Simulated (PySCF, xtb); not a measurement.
HfOCl2, SMILES [Cl][Hf]([Cl])=[O], multiplicity 1.

GFN2-xTB run with xtb at its own geometry gives an orbital gap of 2.58 eV and a dipole moment of 4.18 D.

Geometry optimised at B3LYP-D3(BJ)/def2-SVP. The spin state was assumed, not searched. The def2 effective core potentials stand for the cores of Hf; spin–orbit coupling is left out.

Question: What does PBE/def2-TZVPD (PySCF) give? (An estimate is asked for; the answer gives what the named calculation found.)

Answer: gap 3.02 eV (levels -7.37 and -4.35 eV), dipole 4.26 D.
